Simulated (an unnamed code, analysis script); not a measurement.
# Pd (Palladium): E(M) from dE/dM

For Pd (Palladium), rebuild E(M) from the holding fields alone, and find where a free run should settle.

Main program and level: unnamed code; PBE, PAW set soft_1.

### 1. The structure

It takes space group Fm-3m (No. 225, cubic). Conventional cell: a = 3.893 Å, b = 3.893 Å, c = 3.893 Å, α = 90.00°, β = 90.00°, γ = 90.00°. Nearest to Pd lie 12 Pd at 2.75 Å.

### 2. One of the runs

The input, input.yaml:

```yaml
crystal:
  lattice:
    - [0.0, 1.9465, 1.9465]
    - [1.9465, 0.0, 1.9465]
    - [1.9465, 1.9465, 0.0]
  atoms:
    - { symbol: Pd, position: [0.0, 0.0, 0.0], spin: 0.1 }
magnetization:
  spin_polarized: true
  initial_magnetization: 0.1
  spin_locking: { lock_magnetization: hard }
kpoints:
  mp_grid: { grid: [17, 17, 17] }
hamiltonian:
  xc: pbe
  pseudopotentials: { kind: paw, paw: { folder: soft_1 } }
scf:
  occupations: { method: fermi_dirac, width: 0.05 }
  max_iter: 120
  convergence: { dr2_threshold: 1.0e-08 }
  lower_state_search: "off"
basis:
  ecutwfc: 420.0
```

Command:

```sh
$ dft run input.yaml --threads 1 --pin off --max-ram 2560MiB --backend cpu --events-out ev --progress --plain --runs-dir out
```

Numbers of over 12 decimals in the logs are rounded to 6 here.

Log:

```text
Engine: dft, aarch64-unknown-linux-gnu
Pseudopotentials: kind: paw
Pseudopotential: Pd, paw, valence charge 18, recommended cutoff 420 eV (normal), soft_1/Pd.paw
Functional definition: PBE
  parameter kappa = 0.804
  parameter beta = 0.066725
  exchange = pbe_x(kappa = kappa, mu = beta*pi^2/3)
  correlation = pbe_c(beta = beta)
Crystal: 1 atoms, lattice volume = 14.750 Å³
[...]
E_nonlocal   = 370.558693
  E_hartree    = 738.122157
  E_xc         = -138.707032
  E_vxc        = -175.444774  (∫ρ·V_xc dr)
  E_paw        = -3810.728588  (= ΣΔE_a)
  E_vpaw       = -426.404646  (= ΣTr[D̂ρ^β])
  E_aug_tail   = 0.000243  (compensation charges beyond the density's cutoff)
  E_ewald      = -2747.316447
  E_smearing   = -0.021399  (= −TS)
  E_closure    = -0.000000  (closes the sum)
  Σ components = -6972.899575   (vs F -6972.899575, Δ=0.00e0)
[key lines of the parts left out:]
SCF converged after 9 iterations
Magnetization: 0.1000 μB (9.0500 up, 8.9500 down)
Free energy (F): -6972.899575 eV
Fermi energy:    19.621208 (↑ 19.617874, ↓ 19.624542) eV
```

Wall time 3.8 s (1 thread of Arm Neoverse V2, shared host); peak memory 0.25 GiB.

### 3. The table

The runs differ in the fixed total moment M alone. Energies count from a run without spin. The field is B = (E_F↑ − E_F↓)/2μB.

| M (μB a cell) | E (meV a cell) | B (T) |
| --- | --- | --- |
| 0.1 | -0.18 | -58 |
| 0.2 | -0.58 | -71 |
| 0.3 | -0.81 | 22 |
| 0.4 | 0.27 | 440 |
| 0.5 | ? | 3906 |
| 0.6 | 39.08 | 5947 |
| 0.7 | 85.45 | 10770 |
| 0.8 | 158.12 | 14078 |
| 0.9 | 247.63 | 17338 |

Wanted: E at M = 0.5 μB.

### 4. The relation

Moving δN electrons from the down to the up channel costs (E_F↑ − E_F↓) δN and raises M by 2 μB δN, so dE/dM = (E_F↑ − E_F↓)/2μB = B, and one tesla is 0.05788 meV per μB. Between neighbours the trapezoid rule gives ΔE ≈ ½ (B₁ + B₂) ΔM × 0.05788:

| from M | to M | ΔE by the rule (meV) | ΔE of the runs (meV) |
| --- | --- | --- | --- |
| 0.1 | 0.2 | -0.37 | -0.40 |
| 0.2 | 0.3 | -0.14 | -0.22 |
| 0.3 | 0.4 | 1.34 | 1.08 |
| 0.4 | 0.5 | 12.58 | ? |
| 0.5 | 0.6 | 28.52 | ? |
| 0.6 | 0.7 | 48.38 | 46.37 |
| 0.7 | 0.8 | 71.91 | 72.66 |
| 0.8 | 0.9 | 90.92 | 89.51 |

So E(0.5) ≈ 0.27 + ½ × (440 + 3906) × 0.1 × 0.05788 = 12.85 meV.

### 5. Where the field vanishes

B changes sign from negative to positive between 0.2 and 0.3 μB, a minimum of E. Linear interpolation puts B = 0 at M = 0.2 + 71 × 0.1 / 93 = 0.277 μB.

### 6. Outcome

| Property | Result |
| --- | --- |
| predicted energy | 12.8 meV |
| computed energy | 9.77 meV |
| moment at B = 0, by hand and by a free run | 0.277 and 0.288 μB |

In words: The rule predicts 12.85 meV, and the run gave 9.768 meV; the trapezoid rule takes B as linear between the points. A free run settled at 0.288 μB, against 0.277 μB by hand. Only parallel starts were used; spin–orbit coupling and spin fluctuations are left out. Energies are free energies at a smearing of 0.05 eV, and with partly filled levels differences shift, at times strongly, as the smearing goes to zero. In doubt: the program's search for lower states was switched off, so a lower magnetic state than those reached may exist.

[Logs and program files are shortened in this print: banners, set-up blocks, solver, clock and traceback lines can be left out without a mark of their own.]

[Logs are printed without paths, hosts, clocks, repeated set-up lines and the standing remarks that a program may print on its own settings, such as how far it seeks lower states.]

[Hosts, paths, dates, database ids (printed as entryN), source tags and the programs' standing remarks are cut or masked in the printed files.]
